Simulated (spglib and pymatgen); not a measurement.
```cif
data_In4Pt16Tb4
_chemical_formula_sum 'Tb4 In4 Pt16'
_space_group_name_H-M_alt 'F-43m'
_space_group_IT_number 216
_space_group_name_Hall 'F -4 2 3'
_cell_length_a 7.59610
_cell_length_b 7.59610
_cell_length_c 7.59610
_cell_angle_alpha 90.000
_cell_angle_beta 90.000
_cell_angle_gamma 90.000
loop_
_atom_site_label
_atom_site_type_symbol
_atom_site_symmetry_multiplicity
_atom_site_Wyckoff_symbol
_atom_site_fract_x
_atom_site_fract_y
_atom_site_fract_z
_atom_site_occupancy
Tb1 Tb 4 c 0.25000 0.25000 0.25000 1
In1 In 4 a 0.00000 0.00000 0.00000 1
Pt1 Pt 16 e 0.62542 0.62542 0.62542 1
```

Problem. How many optical modes are there at Γ, of which symmetry, and which show in IR and Raman spectra?

Solution. Point group -43m, 6 atoms in the primitive cell, 18 modes. Γ = A1 + E + T1 + 4T2. Acoustic: T2. IR active: 3T2. Raman active: A1 + E + 3T2. Silent: T1. (Labels as in phonopy's character tables, standard setting.)

The structure is the DFT-relaxed one (GGA, GGA+U or r2SCAN) of Materials Project entry mp-1024984. Worked out with spglib and pymatgen to 0.01 Å.
